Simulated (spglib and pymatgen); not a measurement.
# Tm$_{5}$Sb$_{3}$ in Pnma

Space group Pnma (No. 62); a = 11.6820 Å, b = 9.1194 Å, c = 8.0241 Å, α = β = γ = 90.00°

| atom | site | symmetry | x | y | z |
|---|---|---|---|---|---|
| Tm | 8d | 1 | 0.4336 | 0.0601 | 0.3089 |
| Tm | 4c | .m. | 0.0053 | 0.7500 | 0.4757 |
| Tm | 4c | .m. | 0.2271 | 0.7500 | 0.1721 |
| Tm | 4c | .m. | 0.2089 | 0.2500 | 0.1557 |
| Sb | 8d | 1 | 0.1745 | 0.0093 | 0.4367 |
| Sb | 4c | .m. | 0.0243 | 0.2500 | 0.9036 |

Question: Generate every atomic position in the conventional cell.

Answer: 32 atoms, in fractional coordinates:

| atom | x | y | z |
|---|---|---|---|
| Tm | 0.0664 | 0.5601 | 0.8089 |
| Tm | 0.0664 | 0.9399 | 0.8089 |
| Tm | 0.4336 | 0.0601 | 0.3089 |
| Tm | 0.4336 | 0.4399 | 0.3089 |
| Tm | 0.5664 | 0.5601 | 0.6911 |
| Tm | 0.5664 | 0.9399 | 0.6911 |
| Tm | 0.9336 | 0.0601 | 0.1911 |
| Tm | 0.9336 | 0.4399 | 0.1911 |
| Tm | 0.0053 | 0.7500 | 0.4757 |
| Tm | 0.4947 | 0.2500 | 0.9757 |
| Tm | 0.5053 | 0.7500 | 0.0243 |
| Tm | 0.9947 | 0.2500 | 0.5243 |
| Tm | 0.2271 | 0.7500 | 0.1721 |
| Tm | 0.2729 | 0.2500 | 0.6721 |
| Tm | 0.7271 | 0.7500 | 0.3279 |
| Tm | 0.7729 | 0.2500 | 0.8279 |
| Tm | 0.2089 | 0.2500 | 0.1557 |
| Tm | 0.2911 | 0.7500 | 0.6557 |
| Tm | 0.7089 | 0.2500 | 0.3443 |
| Tm | 0.7911 | 0.7500 | 0.8443 |
| Sb | 0.1745 | 0.0093 | 0.4367 |
| Sb | 0.1745 | 0.4907 | 0.4367 |
| Sb | 0.3255 | 0.5093 | 0.9367 |
| Sb | 0.3255 | 0.9907 | 0.9367 |
| Sb | 0.6745 | 0.0093 | 0.0633 |
| Sb | 0.6745 | 0.4907 | 0.0633 |
| Sb | 0.8255 | 0.5093 | 0.5633 |
| Sb | 0.8255 | 0.9907 | 0.5633 |
| Sb | 0.0243 | 0.2500 | 0.9036 |
| Sb | 0.4757 | 0.7500 | 0.4036 |
| Sb | 0.5243 | 0.2500 | 0.5964 |
| Sb | 0.9757 | 0.7500 | 0.0964 |

Structure: Materials Project mp-543052, relaxed with DFT. (spglib and pymatgen; tolerance 0.01 Å.)
